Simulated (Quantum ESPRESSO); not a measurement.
Rb2NaInCl6, space group Fm-3m (No. 225):

```yaml
crystal:
  lattice:
    - [0.00000, 5.30335, 5.30335]
    - [5.30335, 0.00000, 5.30335]
    - [5.30335, 5.30335, 0.00000]
  atoms:
    - { symbol: Rb, position: [0.25000, 0.25000, 0.25000] }
    - { symbol: Rb, position: [0.75000, 0.75000, 0.75000] }
    - { symbol: Na, position: [0.50000, 0.50000, 0.50000] }
    - { symbol: In, position: [0.00000, 0.00000, 0.00000] }
    - { symbol: Cl, position: [0.23947, 0.76053, 0.76053] }
    - { symbol: Cl, position: [0.76053, 0.23947, 0.23947] }
    - { symbol: Cl, position: [0.76053, 0.23947, 0.76053] }
    - { symbol: Cl, position: [0.23947, 0.76053, 0.23947] }
    - { symbol: Cl, position: [0.76053, 0.76053, 0.23947] }
    - { symbol: Cl, position: [0.23947, 0.23947, 0.76053] }
```
Geometry: a computed entry of the Materials Project; it was not checked against measured cells. It is Rb2NaInCl6 in Fm-3m; whether this form has been observed was not checked. Stability against distortions was not tested.

| site | Wyckoff letter | site symmetry |
|---|---|---|
| Rb | c | -43m |
| Na | b | m-3m |
| In | a | m-3m |
| Cl | e | 4mm |

Cores are frozen. Against all-electron runs on small test molecules, this scheme's |Vzz| missed by −3 to −9 % on Cl.

Task: Where does symmetry force the field gradient to vanish or to be axial, and what does the PAW reconstruction of the field gradient on a scalar-relativistic PBE ground state (a modified build of Quantum ESPRESSO, JTH datasets) give?

Result: 
| site | by symmetry | Vzz (a.u.) | η_Q |
|---|---|---|---|
| Rb | vanishes (cubic site) | 0 | – |
| Na | vanishes (cubic site) | 0 | – |
| In | vanishes (cubic site) | 0 | – |
| Cl | axial, η = 0 (an axis of order 3 or more) | 1.244 | 0.00 |
